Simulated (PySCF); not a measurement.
Gas-phase reaction: InCl2 + HCl → InH + 3 Cl

Computed with PySCF and rigid-rotor harmonic-oscillator thermochemistry at 1 bar. † marks an energy on the PBE0/def2-TZVP geometry and frequencies. Open shells (unrestricted): InCl2 (multiplicity 2), Cl (multiplicity 2); the rest are closed-shell singlets. Spin-orbit splitting is ignored; it lowers the true energy and changes the entropy of Cl. In: scalar-relativistic def2 core potential, no spin-orbit coupling. InCl2, InH: computed as isolated molecules; such fragments, hydroxides, amides, oligomers or adducts are transient or little studied in the gas.

HF/def2-TZVP† gives ΔH°(298 K) = 600 kJ.

### Question
What do BLYP/def2-TZVP†, ωB97M-V/def2-TZVP†, M06-2X/def2-TZVP† give?

### Answer
BLYP/def2-TZVP†: 754 kJ; ωB97M-V/def2-TZVP†: 806 kJ; M06-2X/def2-TZVP†: 827 kJ. For scale, ΔH°(298 K) is 600 kJ at this level, 806 kJ at ωB97M-V/def2-TZVP†, and runs from 600 to 939 kJ over the 18 levels computed.
